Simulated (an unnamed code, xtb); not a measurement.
One start, two levels: [B(Me)3]+ (intended: bonds 3 B–C, 9 C–H), torsions set: C2-B1-C6-H7 = 90 deg, C2-B1-C10-H11 = 180 deg.

```xyz
13

B      0.0039    -0.0099     0.0047
C     -0.0606     0.8346    -1.3267
H      0.9278     1.0790    -1.7117
H     -0.5418     1.7902    -1.1151
H     -0.6288     0.3643    -2.1259
C      1.0770     0.3360     1.1086
H      0.6557     1.0633     1.8034
H      1.9612     0.8102     0.6857
H      1.4022    -0.5181     1.6980
C     -1.0021    -1.2061     0.2238
H     -0.8803    -1.7274     1.1703
H     -0.8774    -1.9423    -0.5706
H     -2.0371    -0.8739     0.1554
```
Charge +1, spin multiplicity 2.

With GFN2-xTB in xtb 6.7.1 the first stationary point (minimum) lies 18.82 kJ/mol below the start; the intended bonds are there; point group Cs.

What does B3LYP (VWN5)/def2-TZVP, unrestricted in the unnamed code give from the same start?

The same connectivity: the first stationary point (minimum) lies 80.9 kJ/mol below the start; the intended bonds are there; point group Cs.
Bond lengths (Å): B1–C2 1.514, B1–C6 1.633, B1–C10 1.633, C2–H3 1.101, C2–H4 1.094, C2–H5 1.094, C6–H7 1.099, C6–H8 1.100, C6–H9 1.083, C10–H11 1.083, C10–H12 1.100, C10–H13 1.099; angles (°): C2–B1–C6 129.0, C2–B1–C10 129.0, C6–B1–C10 101.9, B1–C2–H3 108.3, B1–C2–H4 113.3, B1–C2–H5 113.3, H3–C2–H4 106.5, H3–C2–H5 106.5, H4–C2–H5 108.5, B1–C6–H7 98.9, B1–C6–H8 98.3, B1–C6–H9 122.6, H7–C6–H8 113.7, H7–C6–H9 111.2 (the first ones only). GFN2-xTB: This xTB method has no spin polarisation; the multiplicity only sets the occupations.
B3LYP (VWN5): <S²> = 0.75. Bonds are judged by distance (1.2 times the sum of covalent radii, 1.32 for bridging hydrogen, 1.5 where pieces are held stiffly; atoms across a flat four-ring of two O, N, S or halogen bridges, and doubly bridged s-block atoms, are not joined).
